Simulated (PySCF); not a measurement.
Gas-phase reaction: 5 SF3 = 3 SF5 + 2 S

Computed with PySCF and rigid-rotor harmonic-oscillator thermochemistry at 1 bar. Table values come from the NASA 1993 polynomials. After a fit of one offset per element over all species, the range-separated, M06-2X, PBE0/def2-QZVP and CCSD(T)/def2-TZVPP enthalpies, where run, lie to one side of the table for SF3 (+47 kJ/mol), SF5 (+45 kJ/mol): a fault of the table's entry, another state or a shared error of the levels is possible; this was not checked at source. † marks an energy on the PBE0/def2-TZVP geometry and frequencies; other levels use their own. 6-31G* has spherical d functions here. Open shells (unrestricted): SF3 (multiplicity 2), SF5 (multiplicity 2), S (multiplicity 3). Spin-orbit splitting is ignored; it lowers the true energy and changes the entropy of S. B3LYP is the form with VWN-RPA correlation. For this reaction the table lies outside the span of B3LYP, M06-2X, MP2, PBE0, r2SCAN, ωB97M-V, ωB97X-V in their largest bases here; which side is off was not settled. The table's entry may be an old estimate for SF3, SF5 (not checked at source).

| level | ΔH°(298 K), kJ |
|---|---|
| table | 343.8 |
| B3LYP/def2-TZVP† | ? |
| HF/6-31G* | -74.0 |
| M06-2X/def2-TZVP† | 216.9 |
| PBE/def2-SVP | ? |
| PBE/def2-TZVP† | ? |
| PBE0/def2-TZVP | ? |
| r2SCAN/def2-TZVP† | 245.1 |

**Question.** Fill in the missing entries.

**Answer.** 
- B3LYP/def2-TZVP†, ΔH°(298 K), kJ: 336.2
- PBE/def2-SVP, ΔH°(298 K), kJ: 358.5
- PBE/def2-TZVP†, ΔH°(298 K), kJ: 398.8
- PBE0/def2-TZVP, ΔH°(298 K), kJ: 250.9
